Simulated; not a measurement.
# What CaSe2 (built on the sites of a database entry of BaO2) distorts into, part 2 of 2

Wanted: the energy along a soft mode of CaSe2 (built on the sites of a database entry of BaO2) and the structure at the end.

DFT PBE+D3(BJ), scalar-relativistic, plane waves, PAW.

So far, highest frequency on the path or at a solved wavevector (cm⁻¹): step 2 (response at finite wavevector) 263. Also lowest frequency on the path (cm⁻¹): step 2 -58.3.

The structure was built from a prototype and need not be the compound's stable phase.

### 3. The mode frozen in, largest atomic shift 0 Å

The mode followed lies at q = (-0.5, -0.5, -0.5) with frequency 34.5i cm⁻¹ and is 2-fold degenerate, one of the unstable modes though not the softest. At small amplitude the distorted cell has space group no. 63 by a symmetry search on the positions. The undistorted cell that holds it gives the zero of energy on the same k mesh.

System of this step: CaSe2 (built on the sites of a database entry of BaO2). It takes space group I4/mmm (No. 139, tetragonal). Conventional cell: a = 3.904 Å, b = 3.904 Å, c = 9.908 Å, α = 90.00°, β = 90.00°, γ = 90.00°. Nearest to Ca lie 10 Se at 3.02 to 3.73 Å. Nearest to Se lie 1 Se at 2.46 Å and 5 Ca at 3.02 to 3.73 Å. Farther neighbours and most contacts between anions are not listed.

input.yaml

```yaml
crystal:
  lattice:
    - [0.0, -3.9042164378, 0.0]
    - [-3.9042164378, 0.0, 0.0]
    - [0.0, 0.0, -9.9084675973]
  atoms:
    - { symbol: Ca, position: [0.5, 0.5, 0.5] }
    - { symbol: Ca, position: [0.0, 0.0, 0.0] }
    - { symbol: Se, position: [0.5, 0.5, 0.1240586513] }
    - { symbol: Se, position: [1.0, 1.0, 0.6240586513] }
    - { symbol: Se, position: [0.0, 0.0, 0.3759413487] }
    - { symbol: Se, position: [0.5, 0.5, 0.8759413487] }
kpoints:
  mp_grid: { grid: [8, 8, 4] }
hamiltonian:
  xc: pbe
  dispersion: d3bj
scf:
  occupations: { method: gaussian, width: 0.01 }
output:
  forces: true
  stress: true
  eigenvalues: true
```

On the command line:

```
$ dft run input.yaml --threads 4 --pin off --max-ram 7168MiB --backend cpu --events-out ev --progress --plain --runs-dir out
```

Numbers of over 12 decimals in the logs are rounded to 6 here.

Log:

```text
[...]
Crystal: 6 atoms, lattice volume = 151.034 Å³
Basis set: ecut = 420 eV, 2985 PW (Γ), exchange–correlation on 54×54×144 points (8 copies of the dense FFT grid, shifted against one another)
Bands: 51, of which v1, the nominal top of the filled ones, is band 42 counted from 1 (41 counted from 0)
Symmetry: 32 space group operations
[...]
k-points: 45 of 256
[...]
k-point 0: bands = [... 38 lower, 7.0859, 7.0859, 8.1073, 8.1073, 8.5132, 9.5506, 9.7624, 10.0850, ... 4 higher]
  k-point 1: bands = [... 38 lower, 7.3004, 7.3004, 7.9848, 7.9848, 8.6929, 9.5791, 9.7111, 9.7286, ... 4 higher]
  k-point 2: bands = [... 38 lower, 7.6731, 7.6731, 7.6731, 7.6731, 9.1339, 9.1339, 9.6512, 9.6512, ... 4 higher]
  k-point 44: bands = [... 38 lower, 5.9781, 5.9781, 5.9781, 5.9781, 9.0964, 9.0964, 12.8538, 12.8538, ... 4 higher]
[key lines of the parts left out:]
SCF converged after 6 iterations
Free energy (F): -25519.050209 eV
Fermi energy:    8.431502 eV
P = ⅓ Tr σ = 0.0025 GPa (0.025 kbar)
```

Elapsed: 9.8 s, on 4 threads of Arm Neoverse N1, shared host; peak memory 0.61 GiB.

Numbers from this step:

```yaml
pressure: 0.002482 GPa
gap_on_the_k_mesh: 0.1642 eV
energy_from_the_undistorted_cell: 0 meV/atom
```

The run ends at a pressure of 0.00 GPa, with forces up to 0.0028 eV/Å.

### 4. The mode frozen in, largest atomic shift 0.6 Å

The atoms are moved along the unstable eigenvector, the largest shift by 0.6 Å, with the cell fixed.

input.yaml, the sections that differ from step 3:

```yaml
crystal:
  lattice:
    - [0.0, -3.9042164378, 0.0]
    - [-3.9042164378, 0.0, 0.0]
    - [0.0, 0.0, -9.9084675973]
  atoms:
    - { symbol: Ca, position: [0.3992649656, 0.3992649656, 0.5] }
    - { symbol: Ca, position: [0.1007350344, 0.1007350344, 0.0] }
    - { symbol: Se, position: [0.6086681734, 0.6086681734, 0.1240586513] }
    - { symbol: Se, position: [0.8913318266, 0.8913318266, 0.6240586513] }
    - { symbol: Se, position: [-0.1086681734, -0.1086681734, 0.3759413487] }
    - { symbol: Se, position: [0.6086681734, 0.6086681734, 0.8759413487] }
# kpoints, hamiltonian, scf, output: as in step 3
```

Log:

```text
[...]
Crystal: 6 atoms, lattice volume = 151.034 Å³
Basis set: ecut = 420 eV, 2985 PW (Γ), exchange–correlation on 54×54×144 points (8 copies of the dense FFT grid, shifted against one another)
Bands: 51, of which v1, the nominal top of the filled ones, is band 42 counted from 1 (41 counted from 0)
Symmetry: 8 space group operations
[...]
k-points: 63 of 256
[...]
k-point 0: bands = [... 38 lower, 7.0119, 7.5247, 7.5571, 7.6015, 8.5968, 9.6422, 9.6478, 10.9825, ... 4 higher]
  k-point 1: bands = [... 38 lower, 7.4103, 7.5120, 7.5575, 7.5886, 9.0578, 9.6559, 9.6605, 10.7647, ... 4 higher]
  k-point 2: bands = [... 38 lower, 7.4981, 7.4981, 7.5668, 7.5668, 9.6714, 9.6714, 10.0174, 10.0174, ... 4 higher]
  k-point 62: bands = [... 38 lower, 6.0006, 6.0006, 6.2286, 6.2286, 9.7584, 9.7584, 11.7251, 11.7251, ... 4 higher]
[key lines of the parts left out:]
SCF converged after 7 iterations
Free energy (F): -25519.178742 eV
Fermi energy:    8.389125 eV
P = ⅓ Tr σ = 0.7694 GPa (7.694 kbar)
```

Wall time 14 s (4 threads); peak memory 0.68 GiB.

This step gave:

* pressure: 0.7694 GPa
* gap on the k-mesh: 0.4157 eV
* energy from the undistorted cell: -21.42 meV/atom

The energy, extrapolated to zero smearing, is -21.42 meV/atom against the undistorted cell.

The run ends at a pressure of 0.77 GPa, with forces up to 0.35 eV/Å.

### 5. Energy along the mode, all amplitudes (two of the runs are shown above)

An imaginary frequency means negative curvature, so the energy should fall and then rise again as anharmonic terms take over.

Numbers from this step:

```
depth at the lowest point sampled  : 21.42 meV/atom
largest atomic shift at that point : 0.6 Å
```

Table of energy from the parent by largest atomic shift:

```
largest atomic shift (Å)  energy from the parent (meV/atom)
                   0.000                                  0
                   0.040                             -0.226
                   0.080                             -0.896
                   0.140                              -2.69
                   0.220                              -6.33
                   0.320                              -12.1
                   0.450                              -19.3
                   0.600                              -21.4
```

Displacement at unit largest shift by atom:

```
atom   x (Å)   y (Å)  z (Å)   size
 Ca1   0.655   0.655  0.000  0.926
 Ca2  -0.655  -0.655  0.000  0.926
 Se3  -0.707  -0.707  0.000  1.000
 Se4   0.707   0.707  0.000  1.000
 Se5   0.707   0.707  0.000  1.000
 Se6  -0.707  -0.707  0.000  1.000
```

The lowest of the steps tried is the last one, at 0.6 Å, 21.4 meV/atom below the parent; the bottom of the well need not coincide with a step.

### 6. Relaxation from the frozen mode

Starting from the lowest point found, all atoms and the cell are let go, so that strain and other modes of the same symmetry can join in.

input.yaml, as its differences from that of step 4:

```diff
@@ -23 +23,6 @@
   eigenvalues: true
+relax:
+  adjacent_minimum: "off"
+  f_tol: 0.002
+  max_steps: 120
+  cell: { stress_tol: 0.03 }
```

Log:

```text
[...]
Crystal: 6 atoms, lattice volume = 151.034 Å³
Basis set: ecut = 420 eV, 2985 PW (Γ), exchange–correlation on 54×54×144 points (8 copies of the dense FFT grid, shifted against one another)
Bands: 51, of which v1, the nominal top of the filled ones, is band 42 counted from 1 (41 counted from 0)
Symmetry: 8 space group operations
[...]
k-points: 63 of 256
[...]
SCF iter   1: F=—  HF=-25519.185014 eV  |F-HF|=—  |Δ(HF+E_count)|=         —  Δρ=3.10e-3  dr2=2.76e-2  ethr=1.77e-3  ⟨swp⟩=8.5  Hψ=14214  notcnv=0  defer=1
[...]
SCF iter   7: F=-25519.178742 eV  HF=-25519.178742 eV  |F-HF|=1.02e-8  |Δ(HF+E_count)|=   1.73e-7  Δρ=1.94e-6  dr2=5.99e-9  ethr=1.19e-10  ⟨swp⟩=9.3  Hψ=14460  notcnv=0
SCF 1 converged in 7 iterations: F = -25519.178742 eV  dr2 = 5.99e-9
[...]
relax step   1: F+E_penalty+E_count = -25519.17874186 eV  Δ(F+E_penalty+E_count) = +0.000e0 eV  max|allowed force component| = 3.436e-1 eV/Å  Δτ_max = 0.0000 Å  P = +0.769 GPa  Ω = 151.034 Å³  (7 SCF iters, dr2 threshold 1.00e-7 eV, accepted)
Crystal: 6 atoms, lattice volume = 150.203 Å³
Basis set: ecut = 420 eV, 2953 PW (Γ), exchange–correlation on 54×54×144 points (8 copies of the dense FFT grid, shifted against one another)
[...]
SCF iter   7: F=-25519.194692 eV  HF=-25519.194692 eV  |F-HF|=6.79e-8  |Δ(HF+E_count)|=   1.09e-6  Δρ=5.19e-6  dr2=6.89e-8  ethr=7.14e-10  ⟨swp⟩=5.0  Hψ=12367  notcnv=0
SCF 2 converged in 7 iterations: F = -25519.194692 eV  dr2 = 6.89e-8
[...]
relax step   2: F+E_penalty+E_count = -25519.19469183 eV  Δ(F+E_penalty+E_count) = -1.595e-2 eV  max|allowed force component| = 4.568e-2 eV/Å  Δτ_max = 0.0989 Å  P = -0.225 GPa  Ω = 150.203 Å³  energy of the carried Pulay correction = +4.025e-5 eV  (7 SCF iters, dr2 threshold 6.00e-7 eV, accepted)
Crystal: 6 atoms, lattice volume = 150.378 Å³
Basis set: ecut = 420 eV, 2961 PW (Γ), exchange–correlation on 54×54×144 points (8 copies of the dense FFT grid, shifted against one another)
[...]
SCF iter   6: F=-25519.200392 eV  HF=-25519.200392 eV  |F-HF|=2.39e-7  |Δ(HF+E_count)|=   8.24e-7  Δρ=9.74e-6  dr2=1.89e-7  ethr=7.14e-10  ⟨swp⟩=5.8  Hψ=13953  notcnv=0
SCF 3 converged in 6 iterations: F = -25519.200392 eV  dr2 = 1.89e-7
relax step   3: F+E_penalty+E_count = -25519.20039165 eV  Δ(F+E_penalty+E_count) = -5.700e-3 eV  max|allowed force component| = 3.285e-2 eV/Å  Δτ_max = 0.0495 Å  P = +0.014 GPa  Ω = 150.378 Å³  energy of the carried Pulay correction = +3.179e-5 eV  (6 SCF iters, dr2 threshold 6.00e-7 eV, accepted)
[...]
relax step   4: F+E_penalty+E_count = -25519.20078386 eV  Δ(F+E_penalty+E_count) = -3.922e-4 eV  max|allowed force component| = 1.984e-2 eV/Å  Δτ_max = 0.0099 Å  P = +0.047 GPa  Ω = 150.297 Å³  energy of the carried Pulay correction = +3.571e-5 eV  (6 SCF iters, dr2 threshold 6.75e-8 eV, accepted)
[...]
relax step   5: F+E_penalty+E_count = -25519.20085677 eV  Δ(F+E_penalty+E_count) = -7.291e-5 eV  max|allowed force component| = 2.254e-3 eV/Å  Δτ_max = 0.0036 Å  P = +0.001 GPa  Ω = 150.387 Å³  energy of the carried Pulay correction = +3.134e-5 eV  (5 SCF iters, dr2 threshold 3.15e-8 eV, accepted)
[...]
relax step   6: F+E_penalty+E_count = -25519.20085953 eV  Δ(F+E_penalty+E_count) = -2.758e-6 eV  max|allowed force component| = 4.890e-5 eV/Å  Δτ_max = 0.0006 Å  P = +0.002 GPa  Ω = 150.359 Å³  energy of the carried Pulay correction = +3.268e-5 eV  (5 SCF iters, dr2 threshold 3.17e-10 eV, accepted)
[...]
SCF iter   6: F=-25519.200815 eV  HF=-25519.200815 eV  |F-HF|=3.64e-12  |Δ(HF+E_count)|=  4.40e-10  Δρ=6.98e-8  dr2=1.61e-11  ethr=1.00e-12  ⟨swp⟩=4.5  Hψ=14880  notcnv=0
SCF 7 converged in 6 iterations: F = -25519.200815 eV  dr2 = 1.61e-11
relax step   7: F+E_penalty+E_count = -25519.20081529 eV  Δ(F+E_penalty+E_count) = +4.424e-5 eV  max|allowed force component| = 4.650e-5 eV/Å  Δτ_max = 0.0000 Å  P = +0.002 GPa  Ω = 150.359 Å³  stress off target by 3.27e-3 GPa  SCF on the basis re-selected at this cell (its energy is not comparable with the rows above)  (6 SCF iters)
basis re-selected at this cell: Δ(F+E_penalty+E_count) = +4.424e-5 eV, ΔP = +0.000 GPa vs the last step (what re-selecting the basis moved, of the pressure what is left beyond the Pulay correction that the steps carried, after the strain that the cell walked since its last selection, with what the two solves' SCF thresholds leave and, on support functions, any second-order correction that the steps lacked; it is no m [...]
SCF converged after 6 iterations
Free energy (F): -25519.200815 eV
[...]
Internal energy: -25519.200815 eV  (E = F + TS)
E sigma→0 (E₀):  -25519.200815 eV
Fermi energy:    8.392954 eV
[...]
--- Forces (eV/Å), atoms counted from 1 ---
  atom   1  Ca    -0.00003306    -0.00003306     0.00000000
  atom   2  Ca     0.00003306     0.00003306     0.00000000
  atom   3  Se    -0.00004650    -0.00004650    -0.00003608
  atom   4  Se     0.00004650     0.00004650    -0.00003608
  atom   5  Se     0.00004650     0.00004650     0.00003608
  atom   6  Se    -0.00004650    -0.00004650     0.00003608
  max |Σ_I F_I| component: 8.67e-19 eV/Å
--- Stress (GPa, compression-positive) ---
        0.002449      -0.000816       0.000000
       -0.000816       0.002449       0.000000
        0.000000       0.000000      -0.000069
  P = ⅓ Tr σ = 0.0016 GPa (0.016 kbar)
--- Band table (eV; the first three rows and the last of 63) ---
  k-point 0: bands = [... 38 lower, 6.9568, 7.4906, 7.6069, 7.6300, 8.5796, 9.7203, 9.7617, 11.0815, ... 5 higher]
  k-point 1: bands = [... 38 lower, 7.4647, 7.5047, 7.5856, 7.6030, 8.9978, 9.7396, 9.7700, 10.7043, ... 5 higher]
  k-point 2: bands = [... 38 lower, 7.5475, 7.5475, 7.5589, 7.5589, 9.7686, 9.7686, 9.9115, 9.9115, ... 5 higher]
  k-point 62: bands = [... 38 lower, 6.0962, 6.0962, 6.3441, 6.3441, 9.6137, 9.6137, 11.8124, 11.8124, ... 5 higher]
--- Relaxed structure (6 steps of the walk, 6 accepted, 1 SCFs on fresh bases) ---
  F+E_penalty+E_count = -25519.20081529 eV   max|allowed force component| = 4.650e-5 eV/Å   (the final SCF, on the basis selected at the relaxed cell)
  cell:  # Å, volume = 150.3592 Å³
    - [-0.021283, -3.910301, 0.0]
    - [-3.910301, -0.021283, 0.0]
    - [0.0, 0.0, -9.833828]
  atoms:
    - { symbol: Ca, position: [0.401094, 0.401094, 0.5] }
    - { symbol: Ca, position: [0.098906, 0.098906, 0] }
    - { symbol: Se, position: [0.603105, 0.603105, 0.127239] }
    - { symbol: Se, position: [0.896895, 0.896895, 0.627239] }
    - { symbol: Se, position: [-0.103105, -0.103105, 0.372761] }
    - { symbol: Se, position: [0.603105, 0.603105, 0.872761] }
```

Elapsed: 100 s, on 4 threads; peak memory 0.71 GiB.

Relaxation path:

```
step  energy less that of the first step (eV)  largest force component (eV/Å)  pressure (GPa)  volume (Å³)
   1                                   0.0000                          0.3436            0.77       151.03
   2                                  -0.0160                          0.0457           -0.23       150.20
   3                                  -0.0216                          0.0329            0.01       150.38
   4                                  -0.0220                          0.0198            0.05       150.30
   5                                  -0.0221                          0.0023            0.00       150.39
   6                                  -0.0221                          0.0000            0.00       150.36
  7*                                  -0.0221                          0.0000            0.00       150.36
```

Relaxation steps marked * repeat the geometry before them on a plane-wave basis chosen anew for their cell, so energy and pressure can jump there.

The run keeps the 8 symmetry operations that it works with, so distortions that break them were not tested.

```
conventional cell, symmetrised  before  after  change
                         a (Å)   5.521  5.500  -0.4 %
                         b (Å)   5.521  5.560  +0.7 %
                         c (Å)   9.908  9.834  -0.8 %
              volume (Å³/atom)   25.17  25.06  -0.4 %
```

The atoms that moved most (Å, as changes of fractional coordinates times the final cell):

```
atom      dx      dy      dz  length
 Se5  -0.022  -0.022   0.031   0.044
 Se4  -0.022  -0.022  -0.031   0.044
 Se3   0.022   0.022  -0.031   0.044
 Se6   0.022   0.022   0.031   0.044
 Ca2   0.007   0.007   0.000   0.010
 Ca1  -0.007  -0.007   0.000   0.010
```

The relaxed structure:

```xyz
6
Lattice="-0.0213 -3.9103 0.0000 -3.9103 -0.0213 0.0000 0.0000 0.0000 -9.8338" Properties=species:S:1:pos:R:3 pbc="T T T"
Ca   -1.5769   -1.5769   -4.9169
Ca   -0.3889   -0.3889    0.0000
Se   -2.3712   -2.3712   -1.2512
Se   -3.5262   -3.5262   -6.1682
Se    0.4054    0.4054   -3.6657
Se   -2.3712   -2.3712   -8.5826
```

This step gave:

| Property | Result |
| --- | --- |
| pressure | 0.001610 GPa |
| gap on the k-mesh | 0.3735 eV |
| volume per atom | 25.06 Å³ |

The distorted start has space group Cmcm; the relaxation ends in Cmcm.

### 7. The new phase in its own primitive cell

The relaxed structure is symmetrised, reduced to its primitive cell and relaxed tightly, as its phonons need.

input.yaml

```yaml
crystal:
  lattice:
    - [2.7499508565, -2.780049316, 0.0]
    - [2.7499508565, 2.780049316, 0.0]
    - [0.0, 0.0, 9.8338282706]
  atoms:
    - { symbol: Ca, position: [0.6510942263, 0.3489057737, 0.75] }
    - { symbol: Ca, position: [0.3489057737, 0.6510942263, 0.25] }
    - { symbol: Se, position: [0.8531046669, 0.1468953331, 0.1227608105] }
    - { symbol: Se, position: [0.1468953331, 0.8531046669, 0.6227608105] }
    - { symbol: Se, position: [0.1468953331, 0.8531046669, 0.8772391895] }
    - { symbol: Se, position: [0.8531046669, 0.1468953331, 0.3772391895] }
kpoints:
  mp_grid: { grid: [8, 8, 4] }
hamiltonian:
  xc: pbe
  dispersion: d3bj
scf:
  occupations: { method: fixed }
output:
  forces: true
  stress: true
  eigenvalues: true
relax:
  adjacent_minimum: "off"
  f_tol: 0.001
  max_steps: 60
  cell: { stress_tol: 0.01 }
```

Log:

```text
[...]
Crystal: 6 atoms, lattice volume = 150.359 Å³
Basis set: ecut = 420 eV, 2961 PW (Γ), exchange–correlation on 54×54×144 points (8 copies of the dense FFT grid, shifted against one another)
Bands: 51, of which v1, the nominal top of the filled ones, is band 42 counted from 1 (41 counted from 0)
Symmetry: 8 space group operations
[...]
k-points: 63 of 256
[...]
- [2.7499508565, 2.780049316, 0.0]
    - [0.0, 0.0, 9.8338282706]
  atoms:
    - { symbol: Ca, position: [0.6510942263, 0.3489057737, 0.75] }
    - { symbol: Ca, position: [0.3489057737, 0.6510942263, 0.25] }
    - { symbol: Se, position: [0.8531046669, 0.146895, 0.1227608105] }
    - { symbol: Se, position: [0.146895, 0.8531046669, 0.6227608105] }
    - { symbol: Se, position: [0.146895, 0.8531046669, 0.8772391895] }
    - { symbol: Se, position: [0.8531046669, 0.146895, 0.3772391895] }
[key lines of the parts left out:]
SCF converged after 6 iterations
Free energy (F): -25519.200815 eV
Fermi energy:    8.206114 eV
P = ⅓ Tr σ = 0.0016 GPa (0.016 kbar)
```

Run time: 29 s. Hardware: 4 threads; peak memory 0.7 GiB; 1.9 min of CPU time.

Little changed from the start: no atom moved by 0.005 Å and no cell edge by 0.1 %.

Numbers from this step:

```yaml
pressure: 0.001611 GPa
direct_gap_on_mesh: 0.8770 eV
```

The largest force component left is 0.065 meV/Å and the pressure is 0.002 GPa, within the tolerances set. The cell now holds 25.06 Å³/atom.

### 8. What came out

```
unstable mode of the parent                                                      : q = (-0.5, -0.5, -0.5), 34i cm⁻¹
depth at the lowest point sampled                                                : 21.4 meV/atom
largest atomic shift at that point                                               : 0.6 Å
space group reached (within 0.01 Å)                                              : Cmcm
energy gained over the parent (first relaxation, on the mesh of the frozen mode) : 25.1 meV/atom
volume per atom, phase reached                                                   : 25.1 Å³
gap on the k-mesh, phase reached                                                 : 0.373 eV
```

In words: Along this mode the structure falls into Cmcm, 25.1 meV/atom below the parent. At the parent's cell the well is 21.42 meV/atom deep on the steps tried, with its lowest point at a shift of 0.6 Å. That is the last step tried, so the steps alone don't bracket the bottom of the well. Relaxing atoms and cell changes the gain by +3.68 meV/atom against the lowest step (energies at zero smearing). The modes of the phase reached were not computed on this path. Of the 3 patterns followed to their end from this parent, this one ends 80.7 meV/atom above the lowest, C2/c. Each path keeps the symmetry of its pattern, so a lower phase may lie along a pattern not tried. The q mesh stands for a supercell only 7.8 Å across, so branches between the solved wavevectors are rough. The program warns that the interpolation holds no quadrupole term, so branches close to Γ can be off in this crystal. In the phonons the program treats the change of the C6 weights of the dispersion term with coordination only in part. The starting cell was built on a prototype and not taken from a measurement, so the phase need not exist.

[Logs are printed without paths, hosts, clocks, repeated set-up lines and the standing remarks that a program may print on its own settings, such as how far it seeks lower states.]

[Hosts, paths, dates, database ids (printed as entryN), source tags and the programs' standing remarks are cut or masked in the printed files.]
